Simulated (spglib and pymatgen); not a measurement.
```cif
data_B16Gd8Ru16
_chemical_formula_sum 'Gd8 B16 Ru16'
_space_group_name_H-M_alt 'Fddd :1'
_space_group_IT_number 70
_space_group_name_Hall 'F 2 2 -1d'
_cell_length_a 6.58987
_cell_length_b 8.95586
_cell_length_c 9.78760
_cell_angle_alpha 90.000
_cell_angle_beta 90.000
_cell_angle_gamma 90.000
loop_
_atom_site_label
_atom_site_type_symbol
_atom_site_symmetry_multiplicity
_atom_site_Wyckoff_symbol
_atom_site_fract_x
_atom_site_fract_y
_atom_site_fract_z
_atom_site_occupancy
Gd1 Gd 8 b 0.50000 0.50000 0.50000 1
B1 B 16 f 0.00000 0.18694 0.00000 1
Ru1 Ru 16 g 0.00000 0.00000 0.13807 1
```

### Question
Do the factor-group analysis of the Γ-point phonons.

### Answer
Point group mmm, 10 atoms in the primitive cell, 30 modes. Γ = 2Ag + 4B1g + 4B2g + 5B3g + 2Au + 4B1u + 4B2u + 5B3u. Acoustic: B1u + B2u + B3u. IR active: 3B1u + 3B2u + 4B3u. Raman active: 2Ag + 4B1g + 4B2g + 5B3g. Silent: 2Au. (Labels as in phonopy's character tables, standard setting.)

Coordinates from mp-1095164 of the Materials Project (computed, not measured). Analysis: spglib and pymatgen, 0.01 Å.
